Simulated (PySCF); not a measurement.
Input for PySCF: R-HF/3-21G on CH6Si2 (SMILES C[Si][SiH3]), a point of a torsion scan.

```python
from pyscf import gto, scf, dft, mp
from pyscf.data.elements import chemcore

mol = gto.M(
    atom='''
    C     1.72317755   -0.06571347    0.05129082
    Si    0.35541160    0.67352485   -1.09230905
    Si   -1.60877081    0.10870973   -0.02324666
    H     1.61651178   -1.14626873    0.14084193
    H     2.72450186    0.12960184   -0.32795796
    H     1.67073994    0.35185717    1.05630213
    H    -1.89152687    0.57131697    1.34638942
    H    -1.94665566   -1.32454078    0.03000002
    H    -2.68454929    0.70954472   -0.83382264
    ''',
    basis='3-21g',
    charge=0, spin=0, verbose=3, max_memory=1800)
mf = scf.RHF(mol)
mf.conv_tol = 1e-8
mf.max_cycle = 100
mf.kernel()
if not mf.converged:
    mf = mf.newton().run(mf.mo_coeff, mf.mo_occ)
```

Program output:

```
converged SCF energy = -615.868809673015
```

The calculation finished and met its thresholds.

Cost: very roughly 0.3 core-seconds.
